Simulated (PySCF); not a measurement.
Calculation: TPSSh-D3(BJ)/def2-TZVP // PBE-D3(BJ)/def2-SVP (PySCF). Isolated molecules, 0 K electronic values unless said otherwise. One relaxed conformer stands for a flexible species; it need not be the lowest. 

Reference species: [Zr(OH)(NH2)3] (neutral, multiplicity 1).

```
Item                                      Value
-------------------------------------  --------
charge on the central atom (Mulliken)    1.75 e
coordination number                           4
LUMO                                   -0.24 eV
HOMO–LUMO gap                           5.68 eV
```

Changed species: [Zr(OH)4] (0 of 4 OH replaced by NH2; the reference has 3 of 4 OH replaced by NH2).

**Question.** Give the shifts of the charge on the central atom (Mulliken), coordination number, LUMO and HOMO–LUMO gap.

**Answer.** the charge on the central atom (Mulliken) rises by 0.10 e, to 1.85 e; the coordination number stays essentially unchanged; the LUMO goes up by 0.04 eV, to -0.20 eV; the HOMO–LUMO gap rises by 1.63 eV, to 7.31 eV.
